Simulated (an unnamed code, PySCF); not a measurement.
The pair A = CH3F (SMILES CF) (first 5 atoms), B = AsH3 (SMILES [AsH3]); geometry from B3LYP-D3(BJ)/def2-TZVP.
(charge 0, multiplicity 1):
```xyz
9

C     -0.24475    -0.28545    -0.35939
F     -0.11526     0.89326     0.37138
H     -0.22008    -1.12655     0.33353
H     -1.19495    -0.26109    -0.89349
H      0.58392    -0.35037    -1.06503
As     0.16457    -0.11182     3.42922
H      0.33760    -0.11953     4.94621
H     -0.86673     1.00635     3.48740
H      1.31420     0.86762     3.23834
```

Frozen-core correlation. Filled d and f shells under p-block atoms count as core. MP2 and its Hartree–Fock in aug-cc-pVQZ are density fitted. Rows in 6-31G* carry no dispersion term and start afresh at each structure (6-31G* with six Cartesian d functions); the Pople sets are all-electron and without relativity.

Run with the unnamed code with Gaussian orbitals; PySCF for 6-31G* rows.

Total energies (hartree), monomers frozen at their geometry in the pair:

| structure | HF/6-31G* | MP2/aug-cc-pVDZ | MP2/aug-cc-pVQZ |
|---|---|---|---|
| AB | -2374.6657184 | -2375.4514790 | -2375.7306099 |
| A in the pair's basis | -139.0360163 | -139.4173210 | -139.5811761 |
| B in the pair's basis | -2235.6298488 | -2236.0321331 | -2236.1469008 |
| A | -139.0338602 | -139.4168870 | -139.5810563 |
| B | -2235.6298192 | -2236.0313923 | -2236.1468052 |

**Question.** Work out the interaction energy without and with the counterpoise correction, and the superposition error, for each level.

**Answer.** 
E(AB) − E(A) − E(B), times 627.509 kcal/mol, with the monomers in their own basis and then in the pair's basis:
- HF/6-31G*: -1.28 uncorrected, 0.09 corrected; the monomers gain 1.37 kcal/mol from borrowed functions
- MP2/aug-cc-pVDZ: -2.01 uncorrected, -1.27 corrected; the monomers gain 0.74 kcal/mol from borrowed functions
- MP2/aug-cc-pVQZ: -1.72 uncorrected, -1.59 corrected; the monomers gain 0.14 kcal/mol from borrowed functions
